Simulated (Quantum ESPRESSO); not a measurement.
```
CELL_PARAMETERS angstrom
      0.00000     4.52094     4.38666
      4.52094     0.00000     4.38666
      4.52094     4.52094     0.00000
ATOMIC_POSITIONS crystal
  K  0.75000 0.75000 0.75000
  K  0.25000 0.25000 0.25000
  Al 0.00000 0.00000 0.00000
  Tl 0.50000 0.50000 0.50000
  F  0.79592 0.20408 0.20408
  F  0.20408 0.79592 0.79592
  F  0.20408 0.79592 0.20408
  F  0.79592 0.20408 0.79592
  F  0.20740 0.20740 0.79260
  F  0.79260 0.79260 0.20740
```
The cell was made here from a computed Materials Project entry: strained by -2 % along the cube axis and by +1 % across it, atoms relaxed (PBE without dispersion, pw.x of a modified build of Quantum ESPRESSO, symmetry kept). The parent is K2AlTlF6 in Fm-3m; whether this form has been observed was not checked. Stability against distortions was not tested.

A lattice sum over point charges, one formal value an element (K +1, Al +3, Tl +1, F -1), with no Sternheimer factor, costs far less than a self-consistent run. Taken along the main axis of each site's self-consistent tensor, it gives:

```csv
site,"V along that axis, point charges (a.u.)"
Al (atom 3),-0.004
Tl (atom 4),-0.004
"F1 (atoms 5, 6, 7, 8)",0.118
"F2 (atoms 9, 10)",0.127
```

Task: How do the values of PBE PAW (JTH datasets; density from pw.x of Quantum ESPRESSO, gradients reconstructed from it by a script) compare?

Result: 
```json
[
 {"site": "Al", "Vzz, PAW (a.u.)": "-0.050", "PAW over point charges": "12"},
 {"site": "Tl", "Vzz, PAW (a.u.)": "-0.434", "PAW over point charges": "110"},
 {"site": "F1", "Vzz, PAW (a.u.)": "0.665", "PAW over point charges": "5.7"},
 {"site": "F2", "Vzz, PAW (a.u.)": "0.664", "PAW over point charges": "5.2"}
]
```
  Cores are frozen. Against all-electron runs on small test molecules, this scheme's |Vzz| missed by −7 % on Al, −6 to +4 % (−29 % in KF) on F. Tl had no test against all-electron runs. Spin–orbit coupling is left out, a limit on Tl.
